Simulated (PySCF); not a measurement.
Gas-phase reaction: C₂H₅F ⇌ CHF + C + 2 H₂

Computed with PySCF and rigid-rotor harmonic-oscillator thermochemistry at 1 bar. † marks an energy on the PBE0/def2-TZVP geometry and frequencies; other levels use their own. Open shells (unrestricted): C (multiplicity 3); the rest are closed-shell singlets. Spin-orbit splitting is ignored; it lowers the true energy and changes the entropy of C. CHF: computed as isolated molecules; such fragments, hydroxides, amides, oligomers or adducts are transient or little studied in the gas.

PBE0/def2-TZVP gives ΔH°(298 K) = 1187 kJ.

### Question
What do ωB97X-V/def2-TZVP†, M06-2X/def2-TZVP†, ωB97M-V/def2-TZVP† give?

### Answer
ωB97X-V/def2-TZVP†: 1151 kJ; M06-2X/def2-TZVP†: 1144 kJ; ωB97M-V/def2-TZVP†: 1140 kJ. For scale, ΔH°(298 K) is 1187 kJ at this level, 1140 kJ at ωB97M-V/def2-TZVP†, and runs from 927 to 1435 kJ over the 20 levels computed († marks an energy on the PBE0/def2-TZVP geometry).
